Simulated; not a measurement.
**Sb2Se3 (Antimonselite): excitons and absorption by GW and BSE**

How strongly are electron and hole bound in Sb2Se3 (Antimonselite), and what does that do to ε₂?

Method: G0W0 and the Bethe-Salpeter equation on PBE, plane waves, PAW.

Report form: the programs' logs are mostly left out.

### 1. Starting point

Symmetry: Pnma, No. 62, orthorhombic system. The conventional cell has a = 11.770 Å, b = 3.962 Å, c = 11.620 Å, α = 90.00°, β = 90.00°, γ = 90.00°. Nearest to Sb lie 6 Se at 2.66 to 3.26 Å. Nearest to Sb lie 5 Se at 2.58 to 2.98 Å. Nearest to Se lie 5 Sb at 2.58 to 3.22 Å. Nearest to Se lie 3 Sb at 2.66 to 3.26 Å. Se has 3 Sb at 2.66 to 2.78 Å nearest. Farther neighbours and most contacts between anions are not listed.

The cell and positions come from the Crystallography Open Database and are kept as given unless a step says otherwise. Spin-orbit coupling is left out unless a step names it. The default PAW set here is soft_2. Its files were made with PBE.

### 2. G0W0 for the gap opening

Now the one-shot GW correction: screening in the RPA, then the self-energy of the levels asked for.

This step: G0W0 on PBE, plane waves, PAW.

File input.yaml:

```yaml
crystal:
  lattice:
    - [11.77, 0.0, 0.0]
    - [0.0, 3.962, 0.0]
    - [0.0, 0.0, 11.62]
  atoms:
    - { symbol: Sb, position: [0.0305, 0.25, 0.328] }
    - { symbol: Sb, position: [0.9695, 0.75, 0.672] }
    - { symbol: Sb, position: [0.4695, 0.75, 0.828] }
    - { symbol: Sb, position: [0.5305, 0.25, 0.172] }
    - { symbol: Sb, position: [0.1478, 0.75, 0.0397] }
    - { symbol: Sb, position: [0.8522, 0.25, 0.9603] }
    - { symbol: Sb, position: [0.3522, 0.25, 0.5397] }
    - { symbol: Sb, position: [0.6478, 0.75, 0.4603] }
    - { symbol: Se, position: [0.0534, 0.25, 0.8732] }
    - { symbol: Se, position: [0.9466, 0.75, 0.1268] }
    - { symbol: Se, position: [0.4466, 0.75, 0.3732] }
    - { symbol: Se, position: [0.5534, 0.25, 0.6268] }
    - { symbol: Se, position: [0.1302, 0.75, 0.4434] }
    - { symbol: Se, position: [0.8698, 0.25, 0.5566] }
    - { symbol: Se, position: [0.3698, 0.25, 0.9434] }
    - { symbol: Se, position: [0.6302, 0.75, 0.0566] }
    - { symbol: Se, position: [0.2132, 0.25, 0.1935] }
    - { symbol: Se, position: [0.7868, 0.75, 0.8065] }
    - { symbol: Se, position: [0.2868, 0.75, 0.6935] }
    - { symbol: Se, position: [0.7132, 0.25, 0.3065] }
kpoints:
  mp_grid: { grid: [2, 4, 2] }
hamiltonian:
  xc: pbe
scf:
  occupations: { method: fixed }
gw:
  n_empty_bands: 1419
  ecut_chi: 110.0
  qp_bands: [v4, c4]
  qp_kpoints: band_edges
  screening: { model: contour_deformation }
```

Launch:

```console
$ dft run input.yaml --threads 3 --pin off --max-ram 92160MiB --backend cuda --events-out ev --progress --plain --runs-dir out --devices 1 --max-vram 13GiB
```

It took 3.3 min on 1 × NVIDIA H100 80GB HBM3 (shared by 6 runs) with 3 threads of AMD EPYC 7R13 (Zen 3), shared host; peak memory 8.6 GiB; 5.4 min of CPU time.

Numbers from this step:

```yaml
bands_summed: 1575
rpa_eps_infinity_on_this_mesh_eigenvalues: 11.72, 17.69, 18.45
plane_waves_in_the_screening_matrix: 1449
q_points_in_the_mesh: 16
g0w0_gap_on_the_mesh: 1.371 eV
k_of_the_valence_top: 0, 0, 0
k_of_the_conduction_bottom: 0, 0, -0.5
starting_gap_on_the_mesh: 1.029 eV
z_at_the_valence_top: 0.7477
z_at_the_conduction_bottom: 0.7653
least_direct_g0w0_gap_on_the_computed_points: 1.431 eV
```

The gap on the mesh goes from 1.03 eV to 1.37 eV, a correction of +0.34 eV, though a band edge has moved to another state.

The least gap on the mesh changes by +0.342 eV and the levels at the start's least direct gap part by 0.357 eV; the latter is taken as a rigid shift (scissors) of the empty bands in the next step.

### 3. The Bethe-Salpeter equation

Light makes an electron and a hole together. The Bethe-Salpeter equation adds their screened attraction and their exchange, in a window of bands around the gap. The screening is rebuilt for this mesh, statically, with 880 empty bands and 150 eV, which need not match the G0W0 run that gave the shift.

This step: Bethe-Salpeter equation with static RPA screening on PBE, plane waves, PAW.

Changes to input.yaml since step 2:

```diff
@@ -33,6 +33,14 @@
 gw:
-  n_empty_bands: 1419
-  ecut_chi: 110.0
-  qp_bands: [v4, c4]
-  qp_kpoints: band_edges
-  screening: { model: contour_deformation }
+  n_empty_bands: 880
+  ecut_chi: 150
+  qp_bands: [v1, c1]
+  qp_kpoints: []
+  bse:
+    transition_bands: [v36, c10]
+    qp_source: scissors
+    spin: both
+    broadening: 0.15
+    e_max: 7
+    de: 0.05
+    n_excitons: 12
+    scissors: 0.357
```

It took 2.4 min on 1 × NVIDIA H100 80GB HBM3 (shared by 6 runs) with 3 threads; peak memory 7.3 GiB; 4.9 min of CPU time.

This step gave:

```yaml
rpa_eps_infinity_on_this_mesh_eigenvalues: 11.71, 17.66, 18.43
lowest_singlet_exciton: 1.360 eV
binding_of_the_lowest_state_below_the_direct_gap: 0.1111 eV
first_strong_exciton_over_a_fiftieth_of_the_strongest_listed: 1.375 eV
direct_gap_of_the_transition_levels: 1.471 eV
transitions_in_the_window: 5904
lowest_triplet_exciton: 1.343 eV
triplet_binding: 0.1282 eV
```

The binding is 0.85 times the screened Coulomb term of one mesh cell (0.13 eV), so it is not shown settled. The estimate is rough where screening is anisotropic.

The lowest singlet stands at 1.360 eV, 0.111 eV under the least direct gap on its mesh.

Singlet. Lines of the exciton spectrum (strongest = 100):

```tsv
position (eV)	label	weight, relative
1.360	binding 0.111 eV	0.0
1.363	binding 0.108 eV	0.0
1.375	binding 0.096 eV	21
1.380	binding 0.091 eV	65
1.433	binding 0.038 eV	0.0
1.435	binding 0.035 eV	0.0
1.436	binding 0.035 eV	100
1.440	binding 0.031 eV	25
1.455	binding 0.016 eV	0.0
1.504	0.033 eV above the gap	0.0
1.506	0.035 eV above the gap	0.0
1.509	0.038 eV above the gap	0.0
```

Labels count from the least direct gap. A state built on deeper or higher bands can be bound though it lies near or above that gap.

Lorentzian half-width 0.15 eV; transition window only. Limits: finite bands, cutoff and mesh; no spin-orbit coupling; coarse k mesh; exciton not shown settled in the k mesh. ε₂ against photon energy; read off at these points:

```tsv
photon energy (eV)	BSE xx	BSE yy	BSE zz	no interaction, no local fields xx	no interaction, no local fields yy	no interaction, no local fields zz
0.00	0	0	0	0	0	0
0.50	0.217	0.408	0.490	0.226	0.297	0.416
1.00	0.770	1.16	1.71	0.706	0.784	1.28
1.50	4.68	4.29	12.8	4.25	2.26	7.51
1.90	7.51	21.8	13.1	7.58	10.4	14.6
2.00	6.42	25.8	15.3	8.92	13.3	14.1
2.40	8.69	34.5	25.3	11.6	26.2	22.6
2.50	9.69	32.3	25.2	12.1	29.4	22.9
2.75	13.0	28.4	30.1	14.5	29.2	28.3
3.00	9.80	23.6	20.8	15.9	29.0	30.8
3.30	8.74	14.1	15.3	16.7	23.0	25.3
3.50	8.33	10.7	14.0	16.2	17.9	23.9
4.00	7.32	8.33	8.71	9.33	9.19	11.5
4.50	6.76	5.03	4.98	8.02	7.67	7.24
5.00	6.45	2.93	3.55	6.86	4.24	3.43
5.50	5.02	1.53	2.48	4.07	2.30	1.98
6.00	2.59	1.06	1.47	2.03	1.26	1.23
6.50	1.77	0.744	1.14	1.20	0.961	0.713
7.00	1.22	0.434	1.15	0.833	0.602	0.460
```

Lorentzian half-width 0.15 eV; transition window only. ε₁ against photon energy:

```tsv
photon energy (eV)	BSE xx	BSE yy	BSE zz	no interaction, no local fields xx	no interaction, no local fields yy	no interaction, no local fields zz
0.0	8.82	15.6	15.7	10.4	14.4	16.3
0.5	9.15	16.3	16.5	10.7	14.9	16.9
1.0	10.5	18.6	19.5	12.0	16.6	19.4
1.5	11.6	25.4	23.7	14.4	20.8	25.9
2.0	8.58	23.9	20.6	12.8	27.3	19.4
2.5	9.22	4.62	9.86	11.5	15.9	16.0
3.0	1.94	-9.67	-5.51	5.75	1.81	1.27
3.5	0.912	-10.3	-6.40	-1.54	-10.1	-6.87
4.0	0.268	-6.51	-6.99	-3.60	-7.85	-12.4
4.5	-0.0307	-7.17	-7.23	-2.84	-8.01	-11.0
5.0	-2.32	-5.77	-4.95	-5.17	-6.93	-7.86
5.5	-3.33	-4.50	-4.35	-4.85	-5.93	-5.95
6.0	-3.21	-3.28	-3.35	-4.09	-4.15	-4.56
6.5	-2.09	-2.65	-2.45	-2.89	-3.29	-3.50
7.0	-1.41	-2.11	-2.09	-2.18	-2.64	-2.71
```

### 4. The same with G0W0 levels in place of the rigid shift

Each level now takes its own G0W0 correction in place of one rigid shift; window or cutoffs may differ too, as the input shows.

Changes to input.yaml since step 3:

```diff
@@ -33,14 +33,13 @@
 gw:
-  n_empty_bands: 880
+  n_empty_bands: 1419
   ecut_chi: 150
   qp_bands: [v1, c1]
-  qp_kpoints: []
+  screening: { model: contour_deformation }
   bse:
-    transition_bands: [v36, c10]
-    qp_source: scissors
+    transition_bands: [v18, c10]
+    qp_source: gw
     spin: both
     broadening: 0.15
-    e_max: 7
+    e_max: 5
     de: 0.05
     n_excitons: 12
-    scissors: 0.357
```

Elapsed: 9.2 min, on 1 × NVIDIA H100 80GB HBM3 (shared by 6 runs) with 3 threads; peak memory 10 GiB; 17 min of CPU time.

Numbers from this step:

- RPA ε∞ on this mesh (eigenvalues): 11.71, 17.67, 18.44
- lowest singlet exciton: 1.356 eV
- binding of the lowest state below the direct gap: 0.08736 eV
- first strong exciton (over a fiftieth of the strongest listed): 1.393 eV
- direct gap of the transition levels: 1.444 eV
- transitions in the window: 3000
- lowest triplet exciton: 1.336 eV
- triplet binding: 0.1075 eV

The binding is 0.67 times the screened Coulomb term of one mesh cell (0.13 eV), so it is not shown settled. The estimate is rough where screening is anisotropic.

The lowest singlet stands at 1.356 eV, 0.087 eV under the least direct gap on its mesh; the first exciton run gave 1.360 eV and 0.111 eV.

### 5. Summary of results

- direct gap of the transition levels: 1.471 eV
- lowest singlet exciton: 1.360 eV (not shown settled in the k mesh)
- binding of the lowest state below the direct gap: 0.111 eV (not shown settled in the k mesh)
- first strong exciton (over a fiftieth of the strongest listed): 1.375 eV (not shown settled in the k mesh)
- lowest triplet exciton: 1.343 eV (not shown settled in the k mesh)
- BSE settings: 2×4×2 mesh, bands v36 to c10, scissors 0.357 eV, screening to 150 eV, broadening 0.15 eV
- known limits: not at the basis limit; no spin-orbit coupling; coarse k mesh

The lowest singlet lies at 1.360 eV, 0.111 eV below the direct gap of 1.471 eV; it is dark (under 2 % of the strongest listed), and the first strong state is at 1.375 eV. The lowest triplet lies 17 meV below the lowest singlet, which need not be its partner. Averaged over the axes and within the window, the tallest peak of ε₂ lies at 2.9 eV without the electron-hole interaction and at 2.7 eV with it (not always the same feature), and its height goes from 26 to 24; the share of the area under ε₂ that lies below the direct gap goes from 2 % (broadening alone) to 4 %. One cell of this mesh carries a screened Coulomb term of about 0.13 eV (Madelung constant of a cube times e² over ε∞ and the supercell's size, a rough estimate for this lattice), and the binding is 0.85 times that, so much of it may be the mesh's own, and it is not shown settled. With each level's own G0W0 energy (2×4×2 mesh, bands v18 to c10, G0W0 levels, screening to 150 eV, broadening 0.15 eV) the lowest singlet is at 1.356 eV, bound by 0.087 eV. Its direct gap lies −0.027 eV from the shifted one, with screening to 150 eV where the shift's run had 110 eV. A rigid shift treats all transitions alike. In the G0W0 table the openings from the upper filled bands to the empty bands at the same k run from +0.24 to +0.47 eV (median +0.41), where the shift is +0.36 eV, so peaks stand off by such differences. G0W0 puts its least direct gap at 1.431 eV, under the shifted one, so the order, energy and brightness of the lowest states come from the shift. Screening is static and electronic alone, with no phonons, and the spectrum holds only transitions inside the band window. The 2×4×2 mesh is coarse for this cell (its supercell is 16 Å along the shortest edge). The RPA ε∞ on it, from the PBE start, is 11.72, 17.69 and 18.45; such meshes misread the long-range screening, most where the gap is narrow. The many-body steps are scalar-relativistic: spin-orbit coupling is not in them.

[Paths, hosts, dates, memory and timing lines, banners, echoed tables and standing remarks are left out of the program output.]

[Logs are printed without paths, hosts, clocks, repeated set-up lines and the standing remarks that a program may print on its own settings, such as how far it seeks lower states.]

[Runs of the session that timed out or met a known fault of the program may be left out.]

[Cells called generated may have been cut or substituted from an entry of the Crystallography Open Database or the Materials Project.]

[Hosts, paths, dates, database ids (printed as entryN), source tags and the programs' standing remarks are cut or masked in the printed files.]
